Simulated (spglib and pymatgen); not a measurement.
Space group P3m1 (No. 156); a = b = 4.8314 Å, c = 7.8355 Å, α = β = 90.00°, γ = 120.00°

| atom | site | symmetry | x | y | z |
|---|---|---|---|---|---|
| Pr | 1c | 3m. | 0.6667 | 0.3333 | 0.7257 |
| Pr | 1c | 3m. | 0.6667 | 0.3333 | 0.2633 |
| In | 1a | 3m. | 0.0000 | 0.0000 | 0.4834 |
| In | 1a | 3m. | 0.0000 | 0.0000 | 0.0494 |
| In | 1b | 3m. | 0.3333 | 0.6667 | 0.9405 |
| Cu | 1b | 3m. | 0.3333 | 0.6667 | 0.5377 |

### Question
Describe the stacking of atomic layers parallel to (110) and the surface mesh of an ideal cut.

### Answer
Surface mesh 7.835 Å × 8.368 Å, angle 90.0°, area 65.57 Å². The stacking repeats (up to a lateral shift) every 2.416 Å. Layers (atoms within 0.1 Å grouped), per mesh:

| layer | height (Å) | atoms | gap to next (Å) |
|---|---|---|---|
| 1 | 0.00 | Cu In3 Pr2 | 2.42 |

Structure: Materials Project mp-1219982, relaxed with DFT. (spglib and pymatgen; tolerance 0.01 Å.)
